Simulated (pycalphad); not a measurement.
Source of the numbers: pycalphad with the COST 507 light-alloy database (1999); pressure 1 atm. These are 1990s assessments: newer ones move some temperatures and phases. Amounts are mole fractions of atoms.

**Question.** Give the equilibrium state of Al-1.57Zn-3.71Sn (at.%) at 500 K.

**Answer.** 
```
T = 500.00 K, P = 101325 Pa, N = 1 mol of atoms
G = -16260 J/mol, H = 5719 J/mol, S = 43.96 J/(mol K)  (SER reference)
chemical potentials (J/mol): Al -15638, Zn -27613, Sn -27345
phase             fraction      x(Al)      x(Zn)      x(Sn)
FCC_A1              0.9607     0.9852     0.0147   3.76e-05
LIQUID              0.0393     0.0181     0.0391     0.9427
```

**Question.** Give the equilibrium state of Al-1.57Zn-3.71Sn (at.%) at 380 K.

**Answer.** 
```
T = 380.00 K, P = 101325 Pa, N = 1 mol of atoms
G = -11468 J/mol, H = 2266 J/mol, S = 36.14 J/(mol K)  (SER reference)
chemical potentials (J/mol): Al -11058, Zn -16648, Sn -19745
phase             fraction      x(Al)      x(Zn)      x(Sn)
FCC_A1              0.9627     0.9838     0.0162   8.84e-07
BCT_A5              0.0373     0.0015     0.0027     0.9958
```

FCC_A1 is fcc; BCT_A5 is bct (Sn).
